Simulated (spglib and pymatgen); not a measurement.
RbH2OF: one structure

This cell was written in a non-standard basis with a shifted origin.

```yaml
crystal:
  lattice:
    - [0.42020, -5.70555, 5.85613]
    - [4.10936, 0.82147, 0.50548]
    - [-6.41666, 10.73385, -0.52686]
  atoms:
    - { symbol: F, position: [0.84018, 0.88069, 0.20030] }
    - { symbol: F, position: [0.03644, 0.88069, 0.70030] }
    - { symbol: F, position: [0.33092, 0.67517, 0.49478] }
    - { symbol: F, position: [0.13466, 0.67517, 0.99478] }
    - { symbol: H, position: [0.35762, 0.45718, 0.58789] }
    - { symbol: H, position: [0.29418, 0.07938, 0.08789] }
    - { symbol: H, position: [0.81348, 0.47648, 0.10719] }
    - { symbol: H, position: [0.87692, 0.47648, 0.60719] }
    - { symbol: H, position: [0.29418, 0.45718, 0.08789] }
    - { symbol: H, position: [0.35762, 0.07938, 0.58789] }
    - { symbol: H, position: [0.87692, 0.09868, 0.60719] }
    - { symbol: H, position: [0.81348, 0.09868, 0.10719] }
    - { symbol: O, position: [0.77839, 0.22555, 0.54516] }
    - { symbol: O, position: [0.39271, 0.33031, 0.14992] }
    - { symbol: O, position: [0.38315, 0.33031, 0.64992] }
    - { symbol: O, position: [0.78795, 0.22555, 0.04516] }
    - { symbol: Rb, position: [0.36803, 0.57014, 0.88975] }
    - { symbol: Rb, position: [0.88749, 0.57014, 0.38975] }
    - { symbol: Rb, position: [0.28361, 0.98572, 0.30533] }
    - { symbol: Rb, position: [0.80307, 0.98572, 0.80533] }
```

Reduce this cell to its standard setting and name the space group.

Orthorhombic, point group mmm, Pearson symbol oP20; the primitive cell holds 20 atoms. Sites, in one of the equivalent choices of origin:

Space group Pnma (No. 62); a = 8.1868 Å, b = 4.2210 Å, c = 8.4750 Å, α = β = γ = 90.00°

```
atom  site  symmetry       x       y       z
----  ----  --------  ------  ------  ------
Rb      4c       .m.  0.2403  0.2500  0.4578
H       8d         1  0.0317  0.0611  0.7404
O       4c       .m.  0.0048  0.7500  0.1976
F       4c       .m.  0.4019  0.2500  0.1472
```

Structure: Materials Project mp-23700, relaxed with DFT. Analysis: spglib and pymatgen, 0.01 Å.
